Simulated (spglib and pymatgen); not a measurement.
Space group P-1 (No. 2); a = 7.4926 Å, b = 7.4930 Å, c = 13.0799 Å, α = 79.05°, β = 84.55°, γ = 60.14°

```json
[
 {"atom": "Ho", "site": "2i", "symmetry": "1", "x": "0.1682", "y": "0.4380", "z": "0.1915"},
 {"atom": "Ho", "site": "2i", "symmetry": "1", "x": "0.4983", "y": "0.7681", "z": "0.1915"},
 {"atom": "Al", "site": "2i", "symmetry": "1", "x": "0.8336", "y": "0.4819", "z": "0.0551"},
 {"atom": "Al", "site": "2i", "symmetry": "1", "x": "0.8330", "y": "0.0209", "z": "0.4384"},
 {"atom": "Al", "site": "2i", "symmetry": "1", "x": "0.1667", "y": "0.3536", "z": "0.4402"},
 {"atom": "Al", "site": "2i", "symmetry": "1", "x": "0.1654", "y": "0.6175", "z": "0.6708"},
 {"atom": "Al", "site": "2i", "symmetry": "1", "x": "0.5070", "y": "0.0564", "z": "0.3290"},
 {"atom": "Al", "site": "2i", "symmetry": "1", "x": "0.1594", "y": "0.7311", "z": "0.3305"},
 {"atom": "Al", "site": "2i", "symmetry": "1", "x": "0.5000", "y": "0.1480", "z": "0.0551"},
 {"atom": "Al", "site": "2i", "symmetry": "1", "x": "0.1672", "y": "0.8180", "z": "0.0448"},
 {"atom": "Al", "site": "2i", "symmetry": "1", "x": "0.4997", "y": "0.3134", "z": "0.5597"},
 {"atom": "Al", "site": "2i", "symmetry": "1", "x": "0.1639", "y": "0.1024", "z": "0.8164"},
 {"atom": "Al", "site": "2i", "symmetry": "1", "x": "0.6307", "y": "0.3077", "z": "0.1851"},
 {"atom": "Al", "site": "2i", "symmetry": "1", "x": "0.0416", "y": "0.1030", "z": "0.1837"},
 {"atom": "Pd", "site": "2i", "symmetry": "1", "x": "0.4923", "y": "0.3877", "z": "0.3616"},
 {"atom": "Pd", "site": "2i", "symmetry": "1", "x": "0.1717", "y": "0.1718", "z": "0.0000"},
 {"atom": "Pd", "site": "2i", "symmetry": "1", "x": "0.1668", "y": "0.2952", "z": "0.6384"},
 {"atom": "Pd", "site": "2i", "symmetry": "1", "x": "0.1748", "y": "0.0465", "z": "0.3621"},
 {"atom": "Pd", "site": "1e", "symmetry": "-1", "x": "0.5000", "y": "0.5000", "z": "0.0000"}
]
```

Problem. Which lines does a powder of this crystal give with neutron radiation (λ = 1.5401 Å)?

Solution. Simulated powder pattern, neutron, λ = 1.5401 Å (kinematic, ideal powder, no thermal factors, coherent scattering alone; the 30 strongest lines at most, above 1 %, up to 2θ = 90°):

```
2θ (°)  d (Å)  I/Imax (%)                hkl
------  -----  ----------  -----------------
23.84   3.729         9.1        (210)+(121)
28.74   3.103         9.3           (1 -1 2)
28.79   3.097         9.2           (2 1 -2)
28.81   3.096         9.3              (123)
34.89   2.568          18              (005)
35.01   2.560          40  (1 2 -3)+(-1 1 4)
35.03   2.558          20              (214)
38.64   2.327          19           (1 -1 4)
38.70   2.324          19           (2 1 -4)
38.72   2.323          19              (125)
41.65   2.166         100        (300)+(031)
41.74   2.161          50              (331)
42.17   2.140          12              (006)
44.64   2.028          10           (1 -1 5)
44.69   2.026          10           (2 1 -5)
44.71   2.025          10              (126)
55.45   1.655          11  (2 -2 3)+(-3 0 5)
67.96   1.378          12     (219)+(-1 1 9)
71.72   1.315         8.5           (-4 1 4)
71.73   1.314          17  (1 5 -2)+(-1 4 5)
71.76   1.314         8.5              (514)
71.85   1.312         8.5           (4 5 -2)
73.96   1.280         8.8           (1 -4 3)
73.97   1.280          11  (4 -1 4)+(2 4 -6)
74.08   1.278         8.8           (5 1 -4)
74.10   1.278         8.7              (156)
74.16   1.277         8.7           (5 4 -3)
74.20   1.277         8.6              (456)
75.95   1.252          18           (-3 3 1)
76.14   1.249          35        (362)+(631)
```

Coordinates from mp-1212310 of the Materials Project (computed, not measured). By spglib and pymatgen, symprec 0.01 Å.
